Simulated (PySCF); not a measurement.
HfOBr, SMILES [O]=[Hf][Br] (connectivity only; charge and spin as stated), neutral, multiplicity 2.

The structure is a stationary point at PBE-D3(BJ)/def2-TZVP. The spin state was assumed, not searched. The def2 effective core potentials stand for the cores of Hf; spin–orbit coupling is left out.

Calculation: PySCF with PBE-D3(BJ)/def2-TZVP.

Frequencies are harmonic and unscaled.

Computed vibrational spectrum:
```tsv
mode	ν (cm⁻¹)	IR (km/mol)	moving atoms (share of kinetic energy)
1	147	8.5	O 78 %, Br 15 %
2	243	25.8	Br 64 %, Hf 34 %
3	920	121.1	O 92 %, Hf 8 %
```
